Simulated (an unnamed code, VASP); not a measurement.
**Cross-check of B5P5F4 (armchair BP ribbon N=5 F edges) between VASP and the unnamed code**

One calculation is typed for both programs; each brings its own data sets. How far apart do they land? Of the first pair: The structure shown is the start of the unnamed-code relaxation below; VASP solves that cell, so the two are compared at the walk's first step.

Main program and level: unnamed code; plane waves, with VASP 6.6.1 beside it; PBE.

**1. The starting structure**

The cell holds 14 atoms: 5 B, 5 P and 4 F. Cell: a = 16.284 Å, b = 7.000 Å, c = 5.580 Å, α = 90.0°, β = 90.0°, γ = 90.0°. Vacuum lies along a and b. The structure's axis is c.

**2. The unnamed code: relaxation, PBE**

The unnamed code runs on its default PAW (the set named soft_2) files.

The two programs are compared at the cell with which this relaxation starts, whose forces are those of its first step.

input.yaml reads:

```yaml
crystal:
  lattice:
    - [16.284, 0.0, 0.0]
    - [0.0, 7.0, 0.0]
    - [0.0, 0.0, 5.58]
  atoms:
    - { symbol: B, position: [0.302154364, 0.5, 0.0] }
    - { symbol: B, position: [0.499993623, 0.5, 0.0] }
    - { symbol: B, position: [0.697832883, 0.5, 0.0] }
    - { symbol: P, position: [0.302154364, 0.5, 0.333333333] }
    - { symbol: P, position: [0.499993623, 0.5, 0.333333333] }
    - { symbol: P, position: [0.697832883, 0.5, 0.333333333] }
    - { symbol: F, position: [0.214934905, 0.5, 0.480286738] }
    - { symbol: F, position: [0.785052341, 0.5, 0.480286738] }
    - { symbol: B, position: [0.401073994, 0.5, 0.5] }
    - { symbol: B, position: [0.598913253, 0.5, 0.5] }
    - { symbol: P, position: [0.401073994, 0.5, 0.833333333] }
    - { symbol: P, position: [0.598913253, 0.5, 0.833333333] }
    - { symbol: F, position: [0.227166903, 0.5, 0.873655914] }
    - { symbol: F, position: [0.772820344, 0.5, 0.873655914] }
kpoints:
  mp_grid: { grid: [1, 1, 15] }
scf:
  occupations: { method: fermi_dirac, width: 0.05 }
hamiltonian:
  xc: pbe
relax:
  cell: { fix: [a, b, alpha, beta, gamma] }
  max_steps: 60
```

Run with:

```bash
$ dft run input.yaml --threads 4 --pin off --max-ram 16384MiB --backend cpu --events-out ev --progress --plain --runs-dir out
```

Numbers of over 12 decimals in the logs are rounded to 6 here.

Log:

```text
Engine: dft, aarch64-unknown-linux-gnu
Pseudopotentials: kind: paw
Pseudopotential: B, paw, valence charge 3, recommended cutoff 420 eV (normal), B.paw
Pseudopotential: P, paw, valence charge 5, recommended cutoff 420 eV (normal), P.paw
Pseudopotential: F, paw, valence charge 7, recommended cutoff 420 eV (normal), F.paw
Functional definition: PBE
  parameter kappa = 0.804
  parameter beta = 0.066725
  exchange = pbe_x(kappa = kappa, mu = beta*pi^2/3)
  correlation = pbe_c(beta = beta)
Crystal: 14 atoms, lattice volume = 636.053 Å³
Basis set: ecut = 420 eV, 12391 PW (Γ), exchange–correlation on 240×96×80 points (8 copies of the dense FFT grid, shifted against one another)
Bands: 48, of which v1, the nominal top of the filled ones, is band 34 counted from 1 (33 counted from 0)
Symmetry: 4 space group operations
Space group: Pmm2 (ITA 25), of the structure as read, at distance tolerance 8.6e-5 Å
k-points: 8 of 15 (time reversal used)
Non-local potential: B, projectors of the file, l = 0: 2, l = 1: 2, l = 2: 1
Non-local potential: P, projectors of the file, l = 0: 2, l = 1: 2, l = 2: 2
Non-local potential: F, projectors of the file, l = 0: 2, l = 1: 2, l = 2: 1
PAW form: soft (Blöchl's): semilocal exchange-correlation on the pseudo side does not see the compensation charge
PAW one-centre angular grid: B, 110 points (default); XC on 64 Gauss nodes
PAW one-centre angular grid: P, 110 points (default); XC on 64 Gauss nodes
PAW one-centre angular grid: F, 110 points (default); XC on 64 Gauss nodes
Initial density: superposition of atomic densities (neutral atoms: chi_scale 0, normalization atom), corrected by the library's trained network
Initial wavefunctions: pseudopotential atomic-orbital guess
Functional: x = pbe(κ = 0.804, μ = 0.219515), c = pbe(β = 0.066725)
SCF iter   1: F=—  HF=-7790.543101 eV  |F-HF|=—  |Δ(HF+E_count)|=         —  Δρ=3.60e-3  dr2=9.22e-2  ethr=1.77e-3  ⟨swp⟩=9.2  Hψ=2189  notcnv=0  defer=11
preconditioner: auto → Resta (q_TF=auto, 1.880 Å⁻¹)  ε∞=2.3  [insulator: Δε(μ)=1.151 eV  Ē_g=9.884 eV  σ=0.050 eV  W_gap=1.00  n_scr=74 (ndim 8)  ℏωp=11.4 eV  f_vac=0.604  D(μ)=0.00/eV (n_scr^D=0)  ε∞_Penn≈2.3  vacuum switching on, ρ_ref=7.1e-3 e/Å³]
SCF iter   2: F=—  HF=-7790.535038 eV  |F-HF|=—  |Δ(HF+E_count)|=   8.06e-3  Δρ=2.03e-3  dr2=1.99e-2  ethr=1.36e-4  ⟨swp⟩=3.5  Hψ=782  notcnv=0  defer=39
SCF iter   3: F=—  HF=-7790.533961 eV  |F-HF|=—  |Δ(HF+E_count)|=   1.08e-3  Δρ=8.59e-4  dr2=4.24e-3  ethr=2.93e-5  ⟨swp⟩=2.0  Hψ=599  notcnv=0  defer=39
SCF iter   4: F=—  HF=-7790.534804 eV  |F-HF|=—  |Δ(HF+E_count)|=   8.44e-4  Δρ=4.25e-4  dr2=1.05e-3  ethr=6.24e-6  ⟨swp⟩=2.6  Hψ=627  notcnv=0  defer=39
SCF iter   5: F=—  HF=-7790.535215 eV  |F-HF|=—  |Δ(HF+E_count)|=   4.11e-4  Δρ=9.66e-5  dr2=6.24e-5  ethr=1.55e-6  ⟨swp⟩=2.5  Hψ=609  notcnv=0  defer=39
SCF iter   6: F=—  HF=-7790.534937 eV  |F-HF|=—  |Δ(HF+E_count)|=   2.78e-4  Δρ=3.34e-5  dr2=5.49e-6  ethr=9.17e-8  ⟨swp⟩=2.0  Hψ=640  notcnv=0  defer=39
SCF iter   7: F=—  HF=-7790.534939 eV  |F-HF|=—  |Δ(HF+E_count)|=   2.23e-6  Δρ=9.26e-6  dr2=4.06e-7  ethr=8.07e-9  ⟨swp⟩=2.0  Hψ=599  notcnv=0  defer=39
SCF iter   8: F=-7790.534940 eV  HF=-7790.534940 eV  |F-HF|=3.98e-8  |Δ(HF+E_count)|=   3.60e-7  Δρ=3.02e-6  dr2=5.81e-8  ethr=1.47e-10  ⟨swp⟩=6.0  Hψ=1493  notcnv=0
SCF 1 converged in 8 iterations: F = -7790.534940 eV  dr2 = 5.81e-8
  greatest PAW one-centre occupation: 0.935 electrons in one spin orbital (limit 2), on the F atom at site 7 (counted from 0), in its partial waves of l = 0
relax step   1: F+E_penalty+E_count = -7790.53493989 eV  Δ(F+E_penalty+E_count) = +0.000e0 eV  max|allowed force component| = 2.599e0 eV/Å  Δτ_max = 0.0000 Å  P = -0.711 GPa  Ω = 636.053 Å³  fix = [a, b, alpha, beta, gamma]  reactions: a -2.965, b +0.246 GPa  (8 SCF iters, dr2 threshold 1.00e-7 eV, accepted)
[...]
relax step   7: F+E_penalty+E_count = -7791.38269467 eV  Δ(F+E_penalty+E_count) = -1.130e-2 eV  max|allowed force component| = 2.594e-3 eV/Å  Δτ_max = 0.0000 Å  P = +0.105 GPa  Ω = 649.534 Å³  fix = [a, b, alpha, beta, gamma]  reactions: a +0.001, b +0.246 GPa  stress off target by 6.71e-2 GPa on what of the cell is left free  SCF on the basis re-selected at this cell (its energy is not comparable with the rows above)  (7 SCF iters)
[...]
relax step   8: F+E_penalty+E_count = -7791.38249360 eV  Δ(F+E_penalty+E_count) = +2.011e-4 eV  max|allowed force component| = 3.774e-3 eV/Å  Δτ_max = 0.0015 Å  P = +0.085 GPa  Ω = 650.011 Å³  energy of the carried Pulay correction = -3.042e-4 eV  fix = [a, b, alpha, beta, gamma]  reactions: a +0.003, b +0.246 GPa  (6 SCF iters, dr2 threshold 1.12e-8 eV, accepted)
[...]
relax step   9: F+E_penalty+E_count = -7791.38273223 eV  Δ(F+E_penalty+E_count) = -2.386e-4 eV  max|allowed force component| = 3.771e-3 eV/Å  Δτ_max = 0.0000 Å  P = +0.085 GPa  Ω = 650.011 Å³  fix = [a, b, alpha, beta, gamma]  reactions: a +0.003, b +0.246 GPa  stress off target by 7.37e-3 GPa on what of the cell is left free  SCF on the basis re-selected at this cell (its energy is not comparable with the rows above)  (5 SCF iters)
basis re-selected at this cell: Δ(F+E_penalty+E_count) = -2.386e-4 eV, ΔP = +0.000 GPa vs the last step (what re-selecting the basis moved, of the pressure what is left beyond the Pulay correction that the steps carried, after the strain that the cell walked since its last selection, with what the two solves' SCF thresholds leave and, on support functions, any second-order correction that the steps lacked; it is no m [...]
SCF converged after 5 iterations
Free energy (F): -7791.382732 eV
Harris-Foulkes:  -7791.382732 eV  (|F-HF|=1.46e-8)
Internal energy: -7791.382727 eV  (E = F + TS)
E sigma→0 (E₀):  -7791.382730 eV
Entropy (-TS):   -0.000005 eV (-0.000 meV/atom)
Fermi energy:    -1.512474 eV
--- Per-component energies (eV) ---
  E_band       = -733.807463
  E_kinetic    = 1417.285427
  E_local      = -9431.662858  (includes V_loc(G=0)·N_el)
  E_nonlocal   = 520.933664
  E_hartree    = 3984.598339
  E_xc         = -780.771073
  E_vxc        = -894.130746  (∫ρ·V_xc dr)
  E_paw        = -4042.031684  (= ΣΔE_a)
  E_vpaw       = -315.437884  (= ΣTr[D̂ρ^β])
  E_aug_tail   = 0.008242  (compensation charges beyond the density's cutoff)
  E_ewald      = 540.257216
  E_smearing   = -0.000005  (= −TS)
  E_closure    = 0.000000  (closes the sum)
  Σ components = -7791.382732   (vs F -7791.382732, Δ=0.00e0)
--- Forces (eV/Å), atoms counted from 1 ---
  atom   1  B      0.00048863    -0.00000000    -0.00109215
  atom   2  B      0.00000000     0.00000000    -0.00251494
  atom   3  B     -0.00048863    -0.00000000    -0.00109215
  atom   4  P     -0.00080204     0.00000000     0.00103028
  atom   5  P     -0.00000000     0.00000000     0.00131165
  atom   6  P      0.00080204     0.00000000     0.00103028
  atom   7  F      0.00014417     0.00000000    -0.00017642
  atom   8  F     -0.00014417     0.00000000    -0.00017642
  atom   9  B     -0.00119162     0.00000000    -0.00271205
  atom  10  B      0.00119162     0.00000000    -0.00271205
  atom  11  P     -0.00107369     0.00000000     0.00377240
  atom  12  P      0.00107369     0.00000000     0.00377240
  atom  13  F     -0.00053744    -0.00000000    -0.00021072
  atom  14  F      0.00053744    -0.00000000    -0.00021072
  max |Σ_I F_I| component: 1.94e-5 eV/Å
--- Stress (GPa, compression-positive) ---
        0.003005      -0.000000      -0.000000
       -0.000000       0.245929       0.000000
       -0.000000       0.000000       0.007369
  P = ⅓ Tr σ = 0.0854 GPa (0.854 kbar)
--- Relaxed structure (7 steps of the walk, 7 accepted, 2 SCFs on fresh bases) ---
  F+E_penalty+E_count = -7791.38273223 eV   max|allowed force component| = 3.771e-3 eV/Å   (the final SCF, on the basis selected at the relaxed cell)
  cell:  # Å, volume = 650.0112 Å³
    - [16.284, 0.0, 0.0]
    - [0.0, 7.0, 0.0]
    - [0.0, 0.0, 5.702452]
  atoms:
    - { symbol: B, position: [0.302911, 0.500000, 0.00155821] }
    - { symbol: B, position: [0.5, 0.500000, 0.00503516] }
    - { symbol: B, position: [0.697089, 0.500000, 0.00155821] }
    - { symbol: P, position: [0.311480, 0.500000, 0.324212] }
    - { symbol: P, position: [0.5, 0.500000, 0.332877] }
    - { symbol: P, position: [0.688520, 0.500000, 0.324212] }
    - { symbol: F, position: [0.223302, 0.500000, 0.444985] }
    - { symbol: F, position: [0.776698, 0.500000, 0.444985] }
    - { symbol: B, position: [0.402735, 0.500000, 0.507559] }
    - { symbol: B, position: [0.597265, 0.500000, 0.507559] }
    - { symbol: P, position: [0.402287, 0.500000, 0.836128] }
    - { symbol: P, position: [0.597713, 0.500000, 0.836128] }
    - { symbol: F, position: [0.228298, 0.500000, 0.903878] }
    - { symbol: F, position: [0.771702, 0.500000, 0.903878] }
```

Elapsed: 47 s, on 4 threads of Arm Neoverse V2, shared host; peak memory 1 GiB.

In the SCF lines HF is the Harris–Foulkes energy and dr2 the Hartree energy of the density residual, in eV; the loop may stop once dr2 is under the threshold and the program's other checks hold. Hψ counts applications of the Hamiltonian.

(Continued in part 2 of 2.)

[Lines on the potential files, build, host, timing and source positions are cut from VASP's logs without a mark.]

[Logs are printed without paths, hosts, clocks, repeated set-up lines and the standing remarks that a program may print on its own settings, such as how far it seeks lower states.]

[Hosts, paths, dates, database ids (printed as entryN), source tags and the programs' standing remarks are cut or masked in the printed files.]

[VASP runs that did not converge can be left out without a line of their own.]
